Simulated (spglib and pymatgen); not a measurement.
Space group Pmc2₁ (No. 26); a = 3.235 Å, b = 5.678 Å, c = 5.150 Å, α = 90.00°, β = 90.00°, γ = 90.00°

```tsv
atom	site	symmetry	x	y	z
Mn	2b	m..	0.5000	0.4446	0.4987
Ni	2a	m..	0.0000	0.0494	0.4977
P	2b	m..	0.5000	0.1802	0.8130
P	2a	m..	0.0000	0.3298	0.1907
```

Task: Generate every atomic position in the conventional cell.

Result: 8 atoms, in fractional coordinates:

```csv
atom,x,y,z
Mn,0.5000,0.4446,0.4987
Mn,0.5000,0.5554,0.9987
Ni,0.0000,0.0494,0.4977
Ni,0.0000,0.9506,0.9977
P,0.5000,0.1802,0.8130
P,0.5000,0.8198,0.3130
P,0.0000,0.3298,0.1907
P,0.0000,0.6702,0.6907
```

The structure is the DFT-relaxed one (GGA, GGA+U or r2SCAN) of Materials Project entry mp-1221342. Analysis: spglib and pymatgen, 0.01 Å.
